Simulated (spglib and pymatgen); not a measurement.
# K3HoCl6: a form to analyse

```cif
data_Cl24Ho4K12
_chemical_formula_sum 'K12 Ho4 Cl24'
_space_group_name_H-M_alt 'P21/c'
_space_group_IT_number 14
_space_group_name_Hall '-P 2ybc'
_cell_length_a 13.02148
_cell_length_b 7.72645
_cell_length_c 12.46989
_cell_angle_alpha 90.000
_cell_angle_beta 109.019
_cell_angle_gamma 90.000
loop_
_space_group_symop_operation_xyz
  'x, y, z'
  '-x, -y, -z'
  '-x, y+1/2, -z+1/2'
  'x, -y+1/2, z+1/2'
loop_
_atom_site_label
_atom_site_type_symbol
_atom_site_symmetry_multiplicity
_atom_site_Wyckoff_symbol
_atom_site_fract_x
_atom_site_fract_y
_atom_site_fract_z
_atom_site_occupancy
K1 K 4 e 0.31450 0.43660 0.26500 1
K2 K 4 e 0.09970 0.96320 0.35830 1
K3 K 4 e 0.32090 0.92770 0.11170 1
Ho1 Ho 2 d 0.50000 0.00000 0.50000 1
Ho2 Ho 2 a 0.00000 0.00000 0.00000 1
Cl1 Cl 4 e 0.11610 0.49590 0.36650 1
Cl2 Cl 4 e 0.34560 0.28710 0.00380 1
Cl3 Cl 4 e 0.65640 0.28680 0.10860 1
Cl4 Cl 4 e 0.49970 0.13890 0.30650 1
Cl5 Cl 4 e 0.14550 0.16840 0.15870 1
Cl6 Cl 4 e 0.10050 0.70880 0.08990 1
```

**Question.** Treat the ions as point charges K +1, Ho +3, Cl -1: what are the Madelung potentials and the lattice sum per formula unit?

**Answer.** Ewald energy -72.03 eV per K3HoCl6 (-6950 kJ/mol). Potentials: K (4e at 0.315, 0.437, 0.265) -8.89 V, K (4e at 0.100, 0.963, 0.358) -8.15 V, K (4e at 0.321, 0.928, 0.112) -8.02 V, Ho (2d) -21.87 V, Ho (2a) -21.82 V, Cl (4e at 0.116, 0.496, 0.367) 8.52 V, Cl (4e at 0.346, 0.287, 0.004) 8.68 V, Cl (4e at 0.656, 0.287, 0.109) 8.98 V, Cl (4e at 0.500, 0.139, 0.306) 9.44 V, Cl (4e at 0.146, 0.168, 0.159) 9.04 V, Cl (4e at 0.101, 0.709, 0.090) 8.81 V (zero of potential: the cell average). This is the point-charge term alone, without repulsion, polarisation or covalency.

The structure is the DFT-relaxed one (GGA, GGA+U or r2SCAN) of Materials Project entry mp-1211924. Analysis: spglib and pymatgen, 0.01 Å.
